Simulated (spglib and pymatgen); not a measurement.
# Ti2Be17 in P6₃/mmc

Space group P6₃/mmc (No. 194); a = b = 7.344 Å, c = 7.170 Å, α = β = 90.00°, γ = 120.00°

```tsv
atom	site	symmetry	x	y	z
Ti	2b	-6m2	0.0000	0.0000	0.2500
Ti	2d	-6m2	0.6667	0.3333	0.2500
Be	4f	3m.	0.3333	0.6667	0.1021
Be	6g	.2/m.	0.5000	0.5000	0.5000
Be	12j	m..	0.0391	0.3696	0.2500
Be	12k	.m.	0.3286	0.1643	0.0151
```

Task: Do the factor-group analysis of the Γ-point phonons.

Result: Point group 6/mmm, 38 atoms in the primitive cell, 114 modes. Γ = 5A1g + 3A2g + 6B1g + 2B2g + 6E1g + 10E2g + 3A1u + 8A2u + 4B1u + 7B2u + 13E1u + 9E2u. Acoustic: A2u + E1u. IR active: 7A2u + 12E1u. Raman active: 5A1g + 6E1g + 10E2g. Silent: 3A2g + 6B1g + 2B2g + 3A1u + 4B1u + 7B2u + 9E2u. (Labels as in phonopy's character tables, standard setting.)

Coordinates from mp-1201649 of the Materials Project (computed, not measured). (spglib and pymatgen; tolerance 0.01 Å.)
